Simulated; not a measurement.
# O on Ag(111): change of the work function, part 2 of 4

Wanted: Δφ(θ) for O/Ag(111), starting from the bridge site.

Plane-wave DFT, PBE, built-in PAW (the session's first sound run).

So far, work function, upper face (eV): step 2 (the clean slab) 4.47.

## Step 3: Adsorbate added, k-mesh 6×6×1, coverage 0.25 ML

System of this step: Ag16O (O/Ag(111)). The cell holds 17 atoms: 16 Ag and 1 O. Its edges and angles: a = 5.784 Å, b = 5.784 Å, c = 26.698 Å, α = 90.0°, β = 90.0°, γ = 60.0°. Vacuum lies along c.

The clean slab as it ended is repeated in the plane and the adsorbate is set on one face; the cell's size fixes the coverage, and the k-mesh shrinks with it to keep the sampling density about even. Adsorbate and upper layers relax, since the dipole depends on the height.

input.yaml reads:

```yaml
crystal:
  lattice:
    - [5.7841334702, 1.0e-10, 0.0]
    - [2.892066735, 5.0092065241, 0.0]
    - [0.0, 0.0, 26.6978243172]
  atoms:
    - { symbol: Ag, position: [0.0, 0.0, 0.3371061212] }
    - { symbol: Ag, position: [0.1666666667, 0.1666666667, 0.4255538754] }
    - { symbol: Ag, position: [0.3333333333, 0.3333333333, 0.5150248523] }
    - { symbol: Ag, position: [0.0, 0.0, 0.6053392616] }
    - { symbol: Ag, position: [0.0, 0.5, 0.3371061212] }
    - { symbol: Ag, position: [0.1666666667, 0.6666666667, 0.4255538754] }
    - { symbol: Ag, position: [0.3333333333, 0.8333333333, 0.5150248523] }
    - { symbol: Ag, position: [0.0, 0.5, 0.6053392616] }
    - { symbol: Ag, position: [0.5, 0.0, 0.3371061212] }
    - { symbol: Ag, position: [0.6666666667, 0.1666666667, 0.4255538754] }
    - { symbol: Ag, position: [0.8333333333, 0.3333333333, 0.5150248523] }
    - { symbol: Ag, position: [0.5, 0.0, 0.6053392616] }
    - { symbol: Ag, position: [0.5, 0.5, 0.3371061212] }
    - { symbol: Ag, position: [0.6666666667, 0.6666666667, 0.4255538754] }
    - { symbol: Ag, position: [0.8333333333, 0.8333333333, 0.5150248523] }
    - { symbol: Ag, position: [0.5, 0.5, 0.6053392616] }
    - { symbol: O, position: [0.25, 0.0, 0.6628938788] }
kpoints:
  mp_grid: { grid: [6, 6, 1] }
hamiltonian:
  xc: pbe
scf:
  occupations: { method: fermi_dirac, width: 0.1 }
  convergence: { dr2_threshold: 1.0e-08 }
efield:
  axis: 3
  dipole_correction: true
  ramp_position: 0.97
  ramp_width: 0.06
relax:
  f_tol: 0.02
  max_steps: 60
  constraints: [{ sites: [0, 1, 4, 5, 8, 9, 12, 13] }]
output:
  bader: true
  dos: { projected: true, e_range: [-8, 4] }
  write_potential: true
  write_density: true
  volumetric_format: npy
  elf: true
```

Started as:

```sh
$ dft run input.yaml --threads 4 --pin off --max-ram 12288MiB --backend cpu --events-out ev --progress --plain --runs-dir out
```

Numbers of over 12 decimals in the logs are rounded to 6 here.

Log:

```text
[...]
Crystal: 17 atoms, lattice volume = 773.541 Å³
Basis set: ecut = 420 eV, 15221 PW (Γ), exchange–correlation on 80×80×360 points (8 copies of the dense FFT grid, shifted against one another)
Bands: 186, of which v1, the nominal top of the filled ones, is band 155 counted from 1 (154 counted from 0)
Symmetry: 2 space group operations
[...]
k-points: 13 of 36 (time reversal used)
[...]
SCF iter   1: F=—  HF=-122010.954431 eV  |F-HF|=—  |Δ(HF+E_count)|=         —  Δρ=3.23e-3  dr2=2.93e-1  ethr=1.77e-3  p=-0.295 e·Å  D=-6.90e-2 V/Å  ΔV_dip=1.84 eV  dr2_dipole=8.32e-2  V_vac-E_F(+/−)=6.22/4.38 eV  ⟨swp⟩=6.5  Hψ=9624  notcnv=0  defer=174
[...]
SCF iter   9: F=-122010.969234 eV  HF=-122010.969234 eV  |F-HF|=4.53e-8  |Δ(HF+E_count)|=   4.42e-8  Δρ=4.77e-7  dr2=2.12e-9  ethr=3.23e-12  p=-0.280 e·Å  D=-6.54e-2 V/Å  ΔV_dip=1.75 eV  dr2_dipole=2.90e-10  V_vac-E_F(+/−)=6.24/4.49 eV  ⟨swp⟩=17.7  Hψ=18271  notcnv=0
SCF 1 converged in 9 iterations: F = -122010.969234 eV  dr2 = 2.12e-9
[...]
relax step   1: F+E_penalty+E_count = -122010.96923423 eV  Δ(F+E_penalty+E_count) = +0.000e0 eV  max|allowed force component| = 7.008e-1 eV/Å  Δτ_max = 0.0000 Å  (9 SCF iters, accepted)
[...]
SCF iter   9: F=-122011.089377 eV  HF=-122011.089377 eV  |F-HF|=1.02e-7  |Δ(HF+E_count)|=   1.85e-7  Δρ=8.00e-7  dr2=3.44e-9  ethr=3.23e-12  p=-0.223 e·Å  D=-5.22e-2 V/Å  ΔV_dip=1.39 eV  dr2_dipole=2.79e-11  V_vac-E_F(+/−)=5.89/4.50 eV  ⟨swp⟩=14.8  Hψ=17015  notcnv=0
SCF 2 converged in 9 iterations: F = -122011.089377 eV  dr2 = 3.44e-9
relax step   2: F+E_penalty+E_count = -122011.08937704 eV  Δ(F+E_penalty+E_count) = -1.201e-1 eV  max|allowed force component| = 3.845e-1 eV/Å  Δτ_max = 0.1939 Å  (9 SCF iters, accepted)
SCF iter   1: F=—  HF=-122011.136176 eV  |F-HF|=—  |Δ(HF+E_count)|=         —  Δρ=1.85e-3  dr2=2.51e-2  ethr=2.19e-4  p=-0.223 e·Å  D=-5.22e-2 V/Å  ΔV_dip=1.39 eV  dr2_dipole=5.06e-3  V_vac-E_F(+/−)=5.89/4.50 eV  ⟨swp⟩=3.2  Hψ=4523  notcnv=0  defer=236
[...]
SCF iter   8: F=-122011.130087 eV  HF=-122011.130086 eV  |F-HF|=5.13e-8  |Δ(HF+E_count)|=   2.97e-7  Δρ=1.14e-6  dr2=9.60e-9  ethr=3.23e-12  p=-0.201 e·Å  D=-4.71e-2 V/Å  ΔV_dip=1.26 eV  dr2_dipole=5.33e-11  V_vac-E_F(+/−)=5.76/4.50 eV  ⟨swp⟩=14.8  Hψ=17626  notcnv=0
SCF 3 converged in 8 iterations: F = -122011.130087 eV  dr2 = 9.60e-9
relax step   3: F+E_penalty+E_count = -122011.13008651 eV  Δ(F+E_penalty+E_count) = -4.071e-2 eV  max|allowed force component| = 2.364e-1 eV/Å  Δτ_max = 0.0697 Å  (8 SCF iters, accepted)
[...]
relax step   4: F+E_penalty+E_count = -122011.20388386 eV  Δ(F+E_penalty+E_count) = -7.380e-2 eV  max|allowed force component| = 4.550e-1 eV/Å  Δτ_max = 0.2000 Å  (8 SCF iters, accepted)
[...]
relax step   5: F+E_penalty+E_count = -122011.32371780 eV  Δ(F+E_penalty+E_count) = -1.198e-1 eV  max|allowed force component| = 3.948e-1 eV/Å  Δτ_max = 0.1948 Å  (9 SCF iters, accepted)
[...]
relax step   6: F+E_penalty+E_count = -122011.41120413 eV  Δ(F+E_penalty+E_count) = -8.749e-2 eV  max|allowed force component| = 2.330e-1 eV/Å  Δτ_max = 0.1951 Å  (9 SCF iters, accepted)
[...]
relax step   7: F+E_penalty+E_count = -122011.43498945 eV  Δ(F+E_penalty+E_count) = -2.379e-2 eV  max|allowed force component| = 3.275e-2 eV/Å  Δτ_max = 0.1435 Å  (9 SCF iters, accepted)
SCF iter   1: F=—  HF=-122011.437968 eV  |F-HF|=—  |Δ(HF+E_count)|=         —  Δρ=1.14e-3  dr2=7.73e-3  ethr=3.26e-5  p=-0.197 e·Å  D=-4.60e-2 V/Å  ΔV_dip=1.23 eV  dr2_dipole=9.92e-5  V_vac-E_F(+/−)=5.72/4.49 eV  ⟨swp⟩=3.0  Hψ=4458  notcnv=0  defer=240
[...]
SCF iter   8: F=-122011.435861 eV  HF=-122011.435861 eV  |F-HF|=1.65e-8  |Δ(HF+E_count)|=   5.11e-8  Δρ=2.84e-7  dr2=7.85e-10  ethr=3.23e-12  p=-0.195 e·Å  D=-4.56e-2 V/Å  ΔV_dip=1.22 eV  dr2_dipole=2.32e-11  V_vac-E_F(+/−)=5.71/4.49 eV  ⟨swp⟩=8.2  Hψ=13983  notcnv=0
SCF 8 converged in 8 iterations: F = -122011.435861 eV  dr2 = 7.85e-10
relax step   8: F+E_penalty+E_count = -122011.43586137 eV  Δ(F+E_penalty+E_count) = -8.719e-4 eV  max|allowed force component| = 1.039e-2 eV/Å  Δτ_max = 0.0364 Å  (8 SCF iters, accepted)
NSCF: frozen V_eff on 13 k-points
[...]
WARN: The output density's exchange-correlation potential varies sharply where the density is thin. Do not read a vacuum level from v_tot or v_xc, or from such a field of the output density. On a cell that repeats whose density bears no net charge and no dipole along the vacuum's axis use v_es (v_loc + v_h of the components); under efield.dipole_correction with no amplitude use v_es + v_field, which holds any externa [...]
SCF converged after 8 iterations
Free energy (F): -122011.435861 eV
[...]
Internal energy: -122011.237554 eV  (E = F + TS)
E sigma→0 (E₀):  -122011.336708 eV
Entropy (-TS):   -0.198308 eV (-11.665 meV/atom)
Fermi energy:    2.920767 eV
Dipole field:    D = -0.045634 V/Å  (p = -0.195080 e·Å, saw-weighted, corrected)
Work function:   Φ+ = 5.7099 eV   Φ− = 4.4916 eV
[...]
--- Forces (eV/Å), atoms counted from 1 ---
  atom   1  Ag    -0.02222192    -0.01298970    -0.14864979
  atom   2  Ag     0.00000000    -0.00411890     0.12582156
  atom   3  Ag     0.00064879     0.00086090    -0.00140969
  atom   4  Ag    -0.00450447    -0.00132402     0.00189696
  atom   5  Ag    -0.00000000     0.02604252    -0.14839021
  atom   6  Ag    -0.07749486     0.04051193     0.14222096
  atom   7  Ag    -0.00000000     0.00071759     0.00014442
  atom   8  Ag    -0.00000000     0.01039492    -0.00186534
  atom   9  Ag     0.02222192    -0.01298970    -0.14864979
  atom  10  Ag     0.00000000    -0.09119527     0.14043739
  atom  11  Ag    -0.00064879     0.00086090    -0.00140969
  atom  12  Ag     0.00450447    -0.00132402     0.00189696
  atom  13  Ag    -0.00000000     0.00034320    -0.10509577
  atom  14  Ag     0.07749486     0.04051193     0.14222096
  atom  15  Ag    -0.00000000     0.00169944    -0.00204640
  atom  16  Ag    -0.00000000     0.00192088    -0.00309053
  atom  17  O     -0.00000000     0.00009034     0.00596080
  max |Σ_I F_I| component: 1.30e-5 eV/Å
--- Band table (eV; the first three rows and the last of 13) ---
  k-point 0: bands = [... 151 lower, 2.2646, 3.1541, 3.1582, 3.2040, 3.6065, 3.9194, 3.9244, 4.0205, ... 27 higher]
  k-point 1: bands = [... 151 lower, 1.8580, 2.5236, 2.7842, 2.9383, 3.0060, 3.7185, 3.7398, 4.0676, ... 27 higher]
  k-point 2: bands = [... 151 lower, 1.6936, 2.0704, 2.7226, 2.7576, 3.0859, 3.3471, 3.6761, 3.9706, ... 27 higher]
  k-point 12: bands = [... 151 lower, 1.4188, 1.5510, 2.0302, 2.4635, 3.0258, 3.7582, 4.1315, 4.5098, ... 27 higher]
--- Relaxed structure (8 steps of the walk, 8 accepted, 0 SCFs on fresh bases) ---
  F+E_penalty+E_count = -122011.43586137 eV   max|allowed force component| = 1.039e-2 eV/Å
  atoms:
    - { symbol: Ag, position: [0.0, 0.0, 0.337106] }
    - { symbol: Ag, position: [0.166667, 0.166667, 0.425554] }
    - { symbol: Ag, position: [0.333491, 0.331262, 0.514666] }
    - { symbol: Ag, position: [-0.0047625, -0.00843532, 0.606895] }
    - { symbol: Ag, position: [0.0, 0.5, 0.337106] }
    - { symbol: Ag, position: [0.166667, 0.6666666667, 0.425554] }
    - { symbol: Ag, position: [0.333496, 0.833008, 0.514663] }
    - { symbol: Ag, position: [-0.00469015, 0.509380, 0.606950] }
    - { symbol: Ag, position: [0.5, 0, 0.337106] }
    - { symbol: Ag, position: [0.666667, 0.1666666667, 0.425554] }
    - { symbol: Ag, position: [0.835247, 0.331262, 0.514666] }
    - { symbol: Ag, position: [0.513198, -0.00843532, 0.606895] }
    - { symbol: Ag, position: [0.500000, 0.500000, 0.337106] }
    - { symbol: Ag, position: [0.666667, 0.666667, 0.425554] }
    - { symbol: Ag, position: [0.834156, 0.831688, 0.517998] }
    - { symbol: Ag, position: [0.501200, 0.497601, 0.601610] }
    - { symbol: O, position: [0.168008, 0.163984, 0.653128] }
--- Bader charges: 17 sites ---
  site symbol  charge [e]  shift [e]
     0     Ag     -0.0231     0.0000
     1     Ag      0.0271     0.0000
     2     Ag      0.0163     0.0000
     3     Ag      0.2213     0.0004
     4     Ag     -0.0232     0.0000
     5     Ag      0.0196     0.0000
     6     Ag      0.0163     0.0000
     7     Ag      0.2216     0.0004
     8     Ag     -0.0230     0.0000
     9     Ag      0.0198     0.0000
    10     Ag      0.0163     0.0000
    11     Ag      0.2214     0.0004
    12     Ag     -0.0124     0.0000
    13     Ag      0.0196     0.0000
    14     Ag      0.0135     0.0000
    15     Ag      0.1058     0.0000
    16      O     -0.8368     0.0012
  estimated error of the sums over rays = 2.5e-4 e
```

Elapsed: 9 min, on 4 threads of Arm Neoverse V1, shared host; peak memory 3.8 GiB; 35 min of CPU time.

Step by step:

| step | energy less that of the first step (eV) | largest force component (eV/Å) |
| --- | --- | --- |
| 1 | 0.0000 | 0.7008 |
| 2 | -0.1201 | 0.3845 |
| 3 | -0.1609 | 0.2364 |
| 4 | -0.2346 | 0.4550 |
| 5 | -0.3545 | 0.3948 |
| 6 | -0.4420 | 0.2330 |
| 7 | -0.4658 | 0.0328 |
| 8 | -0.4666 | 0.0104 |

Forces are held to the 2 operations that the run works with; a distortion that breaks them can't arise in this run.

The atoms that moved most (Å):

| atom | dx | dy | dz | length |
| --- | --- | --- | --- | --- |
| O17 | 0.000 | 0.821 | -0.261 | 0.862 |
| Ag16 | 0.000 | -0.012 | -0.100 | 0.100 |
| Ag15 | 0.000 | -0.008 | 0.079 | 0.080 |
| Ag12 | 0.052 | -0.042 | 0.042 | 0.079 |
| Ag4 | -0.052 | -0.042 | 0.042 | 0.079 |
| Ag8 | 0.000 | 0.047 | 0.043 | 0.064 |
| Ag3 | -0.005 | -0.010 | -0.010 | 0.015 |
| Ag11 | 0.005 | -0.010 | -0.010 | 0.015 |

Final coordinates:

```cif
data_structure
_symmetry_space_group_name_H-M 'P 1'
_symmetry_Int_Tables_number 1
_cell_length_a 5.7841
_cell_length_b 5.7841
_cell_length_c 26.6978
_cell_angle_alpha 90.000
_cell_angle_beta 90.000
_cell_angle_gamma 60.000
_cell_volume 773.54
loop_
_atom_site_label
_atom_site_type_symbol
_atom_site_fract_x
_atom_site_fract_y
_atom_site_fract_z
_atom_site_occupancy
Ag1 Ag 0.00000 0.00000 0.33711 1
Ag2 Ag 0.16667 0.16667 0.42555 1
Ag3 Ag 0.33349 0.33126 0.51467 1
Ag4 Ag 0.99524 0.99156 0.60690 1
Ag5 Ag 0.00000 0.50000 0.33711 1
Ag6 Ag 0.16667 0.66667 0.42555 1
Ag7 Ag 0.33350 0.83301 0.51466 1
Ag8 Ag 0.99531 0.50938 0.60695 1
Ag9 Ag 0.50000 0.00000 0.33711 1
Ag10 Ag 0.66667 0.16667 0.42555 1
Ag11 Ag 0.83525 0.33126 0.51467 1
Ag12 Ag 0.51320 0.99156 0.60690 1
Ag13 Ag 0.50000 0.50000 0.33711 1
Ag14 Ag 0.66667 0.66667 0.42555 1
Ag15 Ag 0.83416 0.83169 0.51800 1
Ag16 Ag 0.50120 0.49760 0.60161 1
O17 O 0.16801 0.16398 0.65313 1
```

Numbers from this step:

```yaml
energy_at_zero_smearing: -122011.3367 eV
work_function_upper_face: 5.710 eV
work_function_lower_face: 4.492 eV
dipole_along_the_normal: -0.1951 e·Å
step_between_the_vacuum_levels: 1.218 eV
```

Running mean over 2.361 Å of the planar mean; the ramp of the sawtooth is left out. Electron's electrostatic potential energy less the Fermi level against z:

| z (Å) | electron's electrostatic potential energy less the Fermi level (eV) |
| --- | --- |
| 3.5 | 4.49 |
| 4.0 | 4.49 |
| 4.5 | 4.49 |
| 5.0 | 4.49 |
| 5.5 | 4.47 |
| 6.0 | 4.42 |
| 6.5 | 4.24 |
| 7.0 | 3.53 |
| 7.5 | 1.25 |
| 8.0 | -2.18 |
| 8.5 | -4.85 |
| 9.0 | -5.77 |
| 9.5 | -5.92 |
| 10.0 | -5.97 |
| 10.5 | -6.00 |
| 11.0 | -6.03 |
| 11.5 | -6.00 |
| 12.0 | -5.85 |
| 12.5 | -5.73 |
| 13.0 | -5.78 |
| 13.5 | -5.92 |
| 14.0 | -5.92 |
| 14.5 | -5.75 |
| 15.0 | -5.64 |
| 15.5 | -5.70 |
| 16.0 | -5.94 |
| 16.5 | -5.79 |
| 17.0 | -3.74 |
| 17.5 | -0.129 |
| 18.0 | 2.95 |
| 18.5 | 4.58 |
| 19.0 | 5.41 |
| 19.5 | 5.66 |
| 20.0 | 5.70 |
| 20.5 | 5.71 |
| 21.0 | 5.71 |
| 21.5 | 5.71 |
| 22.0 | 5.71 |
| 22.5 | 5.71 |
| 23.0 | 5.71 |
| 23.5 | 5.71 |

The density of states has structure finer than the step of the table below, so its rows give means over 0.5 eV, whole bins alone (the curve runs from -8 to 1.98 eV). Peaks (eV: height): -5.65: 69.2, -5.23: 76.7, -4.57: 83.6, -4.48: 71.4, -3.52: 69.8, -3.04: 78.6, -2.98: 73.2.

Density of states against energy, zero at the Fermi level; means over each step:

| energy (eV) | density of states (states/eV a cell) |
| --- | --- |
| -7.5 | 0.00666 |
| -7.0 | 1.11 |
| -6.5 | 1.85 |
| -6.0 | 25.8 |
| -5.5 | 44.7 |
| -5.0 | 41.3 |
| -4.5 | 54.4 |
| -4.0 | 48.4 |
| -3.5 | 56.1 |
| -3.0 | 50.7 |
| -2.5 | 5.34 |
| -2.0 | 4.83 |
| -1.5 | 8.88 |
| -1.0 | 4.86 |
| -0.5 | 4.40 |
| 0.0 | 6.43 |
| 0.5 | 2.04 |
| 1.0 | 6.29 |
| 1.5 | 4.99 |

Projected DOS per atom over height of the atomic layer and energy from the Fermi level. Layers: Ag4 Ag4 Ag4 Ag4 O from below.

Ten even steps from '0' (0.00 states/eV) to '9' (3.91 states/eV), each cell a mean:
```
00000
00000
00000
00000
00001
00002
00002
00017
00012
00000
44540
98790
96791
96671
89971
55673
68751
27621
00000
00000
00000
00000
```
Columns: height of the atomic layer (Å) from 9 to 17.4 (not evenly spaced); rows upwards: energy from the Fermi level (eV) from -7.96 to 1.95.

Valence density in the ca plane at fractional y = 0.164, with atoms of Ag and O within 0.2 Å of it. It is the smooth field of the valence electrons, not physical close to the nuclei.

Values in e/Å³, 8 rows by 16 columns, each cell a mean:
```
 1  0  0  0  1  1  0  1  0  0  0  0  0  0  0  0
 0  0  3  1  0  0  0  0  0  0  0  0  0  0  0  0
 0  1 13  4  0  0  0  0  0  0  0  0  0  0  0  0
 0  0  3  1  0  0  0  0  0  0  0  0  0  0  0  0
 1  0  0  0  1  1  0  1  0  0  0  0  0  0  0  0
 0  0  3  1  0  0  0  0  1  0  0  0  0  0  0  0
 0  1 13  4  0  0  0  0  4  2  0  0  0  0  0  0
 0  0  3  1  0  0  0  0  1  0  0  0  0  0  0  0
```
Columns run along c (16.0 Å, from fractional 0.33 to 0.93 of the cell), rows up along a (5.8 Å). Atoms in or near the plane, at fractional coordinates: Ag at (0.43, 0.17), Ag at (0.43, 0.67), O at (0.65, 0.17).

ELF in the ca plane at fractional y = 0.164, with atoms of Ag and O within 0.2 Å of it. It is the smooth field of the valence electrons, not physical close to the nuclei.

Ten even steps from '0' (0.00) to '9' (0.83), each cell a mean:
```
44321122222234431123332122100000000000000000
44221122222234431123432110000000000000000000
22221234321222221122332110000000000000000000
22222467642222211112222110000000000000000000
22222589852222211112221110000000000000000000
22222578742222211112222110000000000000000000
22222355432222221112222110000000000000000000
33221222221223321123332110000000000000000000
44321111222234431123432111100000000000000000
33221222222223321122321355310000000000000000
22222355532222221111125899741000000000000000
22222578742222211111148889952000000000000000
22222589852222211111148669962000000000000000
22222467642222211111127999852000000000000000
32221234322222221112212577521000000000000000
```
Columns run along c (16.0 Å, from fractional 0.33 to 0.93 of the cell), rows up along a (5.8 Å). Atoms in or near the plane, at fractional coordinates: Ag at (0.43, 0.17), Ag at (0.43, 0.67), O at (0.65, 0.17).

Electrostatic potential energy in the ca plane at fractional y = 0.164, with atoms of Ag and O within 0.2 Å of it. With pseudopotentials it is smooth inside the atoms' cores, unlike the true potential.

Ten even steps from '0' (-30 eV) to '9' (9 eV), each cell a mean:
```
34688888888864468886457899999999999999999999
44688888888864468886447899999999999999999999
66788743578876678887668899999999999999999999
88887300047888889998888999999999999999999999
88986100027898899998889999999999999999999999
88887200037888889998888999999999999999999999
77888521368887788988778999999999999999999999
45788876788875568886557899999999999999999999
34688888888864468886447899999999999999999999
55788876788865568887567899999999999999999999
77888521258887788988888558999999999999999999
88887200037888889999884002999999999999999999
88986100027888899999983001899999999999999999
88887300147888889998887215999999999999999999
66788754578876678887678889999999999999999999
```
Columns run along c (16.0 Å, from fractional 0.33 to 0.93 of the cell; values clipped at the 3rd and 97th percentile), rows up along a (5.8 Å). Atoms in or near the plane, at fractional coordinates: Ag at (0.43, 0.17), Ag at (0.43, 0.67), O at (0.65, 0.17).

The relaxation took 8 steps and lowered the energy by 0.47 eV; the largest force on the free atoms ends at 0.010 eV/Å.

By hand: a sheet of dipoles makes a step −p/(ε₀A) in the electron's potential. With e/ε₀ = 180.95 V·Å, p = -0.1951 e·Å and A = 28.97 Å², that is −180.95 × (-0.1951) / 28.97 = +1.218 eV, and the two vacuum levels of the run differ by +1.218 eV.

The covered face has 5.71 eV, +1.24 eV against the clean one; the bare back face has moved by +0.04 eV, a measure of how thin the slab is.

(Part 2 of 4 ends here.)

[Logs are printed without paths, hosts, clocks, repeated set-up lines and the standing remarks that a program may print on its own settings, such as how far it seeks lower states.]

[Hosts, paths, dates, database ids (printed as entryN), source tags and the programs' standing remarks are cut or masked in the printed files.]

[Maps of the electrostatic potential energy from the program leave out the sawtooth potential of an applied field or a dipole correction, so their vacuum need not be flat; planar profiles and work functions include it.]

[The density of states shown here was stored with 400 of the rows of the run's finer table, so its peaks can read low, often by over a quarter, or be missed, and its means over a window can be off by a tenth or more.]
